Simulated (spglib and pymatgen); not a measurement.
Ho2Pb2O7: cubic, a = 10.6291 Å, b = 10.6291 Å, c = 10.6291 Å, α = 90.00°, β = 90.00°, γ = 90.00°.

Question: Give the spacings of the planes (301) and (131) and the angle between them.

Answer: d(301) = 3.361 Å, d(131) = 3.205 Å, angle between normals 67.6°; both lie in the zone [-3 -2 9].

Question: Compute d for (3 -2 3) and (100) and their interplanar angle.

Answer: d(3 -2 3) = 2.266 Å, d(100) = 10.629 Å, angle between normals 50.2°; both lie in the zone [032].

Question: Compute d for (-1 3 -1) and (1 -2 1) and their interplanar angle.

Answer: d(-1 3 -1) = 3.205 Å, d(1 -2 1) = 4.339 Å, angle between normals 170.0°; both lie in the zone [1 0 -1].

Structure: Materials Project mp-1178175, relaxed with DFT. By spglib and pymatgen, symprec 0.01 Å.
